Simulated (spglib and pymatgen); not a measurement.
Simulated powder pattern, Co Kα, λ = 1.79026 Å (kinematic, ideal powder, no thermal factors, no anomalous dispersion; the 14 strongest lines at most, above 1 %, up to 2θ = 90°):

| 2θ (°) | I/Imax (%) |
|---|---|
| 28.69 | 23 |
| 30.32 | 41 |
| 31.30 | 23 |
| 33.14 | 76 |
| 35.17 | 23 |
| 35.24 | 49 |
| 36.57 | 100 |
| 47.16 | 28 |
| 52.45 | 27 |
| 52.91 | 16 |
| 56.90 | 17 |
| 64.11 | 22 |
| 64.77 | 19 |
| 73.17 | 16 |

Q: Pick the candidate that matches the pattern.
A) NaTaO3, Cmcm (No. 63), a = 7.7255 Å, b = 7.8077 Å, c = 7.8203 Å, α = β = γ = 90.00°
B) Ba2Ta2O7, Cmcm (No. 63), a = 4.0516 Å, b = 27.3857 Å, c = 5.9142 Å, α = β = γ = 90.00°
C) Ta2CrO6, P4₂/mnm (No. 136), a = b = 4.6986 Å, c = 9.1297 Å, α = β = γ = 90.00°
D) BaTa6O16, Amm2 (No. 38), a = 3.8876 Å, b = 10.2931 Å, c = 15.1619 Å, α = β = γ = 90.00°

A: B, Ba2Ta2O7, Cmcm (No. 63), a = 4.0516 Å, b = 27.3857 Å, c = 5.9142 Å, α = β = γ = 90.00°

Other candidates: Ta2CrO6, DFT-relaxed, Materials Project mp-21512; NaTaO3, DFT-relaxed, Materials Project mp-4699; BaTa6O16, DFT-relaxed, Materials Project mp-769349.

Structure: Materials Project mp-770239, relaxed with DFT. Worked out with spglib and pymatgen to 0.01 Å.
